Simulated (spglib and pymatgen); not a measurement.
KTiBr3 structure problem

```cif
data_Br18K6Ti6
_chemical_formula_sum 'K6 Ti6 Br18'
_space_group_name_H-M_alt 'P63'
_space_group_IT_number 173
_space_group_name_Hall 'P 6c'
_cell_length_a 13.39982
_cell_length_b 13.39982
_cell_length_c 5.92891
_cell_angle_alpha 90.000
_cell_angle_beta 90.000
_cell_angle_gamma 120.000
loop_
_atom_site_label
_atom_site_type_symbol
_atom_site_symmetry_multiplicity
_atom_site_Wyckoff_symbol
_atom_site_fract_x
_atom_site_fract_y
_atom_site_fract_z
_atom_site_occupancy
K1 K 6 c 0.64327 0.00091 0.02171 1
Ti1 Ti 2 b 0.66667 0.33333 0.30223 1
Ti2 Ti 2 b 0.33333 0.66667 0.24113 1
Ti3 Ti 2 a 0.00000 0.00000 0.01724 1
Br1 Br 6 c 0.16195 0.49406 0.02079 1
Br2 Br 6 c 0.50428 0.17193 0.02240 1
Br3 Br 6 c 0.09509 0.19135 0.26743 1
```

Question: List the strongest reflections for Mo Kα radiation (λ = 0.71073 Å).

Answer: Simulated powder pattern, Mo Kα, λ = 0.71073 Å (kinematic, ideal powder, no thermal factors, no anomalous dispersion; the 30 strongest lines at most, above 1 %, up to 2θ = 45°):

| 2θ (°) | d (Å) | I/Imax (%) | hkl |
|---|---|---|---|
| 6.08 | 6.700 | 59 | (1 1 -2 0) |
| 9.83 | 4.147 | 8.4 | (2 0 -2 1) |
| 11.57 | 3.526 | 26 | (1 2 -3 1)+(2 1 -3 1) |
| 12.18 | 3.350 | 13 | (2 2 -4 0) |
| 12.60 | 3.240 | 19 | (3 0 -3 1) |
| 14.00 | 2.917 | 100 | (2 2 -4 1) |
| 14.21 | 2.872 | 21 | (1 0 -1 2) |
| 14.43 | 2.829 | 38 | (3 1 -4 1)+(1 3 -4 1) |
| 15.34 | 2.662 | 7.2 | (3 2 -5 0)+(2 3 -5 0) |
| 15.68 | 2.606 | 11 | (4 0 -4 1) |
| 16.64 | 2.456 | 30 | (1 2 -3 2)+(2 1 -3 2) |
| 16.83 | 2.429 | 13 | (2 3 -5 1)+(3 2 -5 1) |
| 18.42 | 2.220 | 13 | (2 2 -4 2) |
| 18.76 | 2.180 | 18 | (1 3 -4 2)+(3 1 -4 2) |
| 20.67 | 1.981 | 7.8 | (3 2 -5 2)+(2 3 -5 2) |
| 21.17 | 1.934 | 22 | (6 0 -6 0) |
| 21.47 | 1.908 | 8.2 | (4 3 -7 0)+(3 4 -7 0) |
| 22.05 | 1.858 | 7.2 | (2 5 -7 0)+(5 2 -7 0) |
| 22.98 | 1.784 | 8.4 | (3 3 -6 2) |
| 24.10 | 1.702 | 22 | (2 2 -4 3) |
| 24.36 | 1.684 | 9.0 | (1 3 -4 3)+(3 1 -4 3) |
| 24.76 | 1.658 | 9.2 | (7 0 -7 0)+(5 3 -8 0) |
| 25.35 | 1.620 | 28 | (6 0 -6 2) |
| 25.47 | 1.612 | 16 | (4 4 -8 1) |
| 27.74 | 1.482 | 8.2 | (0004) |
| 28.21 | 1.458 | 13 | (4 4 -8 2) |
| 32.29 | 1.278 | 7.7 | (4 4 -8 3) |
| 33.36 | 1.238 | 14 | (8 2 -10 1)+(2 8 -10 1) |
| 35.16 | 1.176 | 8.4 | (6 0 -6 4) |
| 38.94 | 1.066 | 8.2 | (2 8 -10 3)+(8 2 -10 3) |

Coordinates from mp-567718 of the Materials Project (computed, not measured). Worked out with spglib and pymatgen to 0.01 Å.
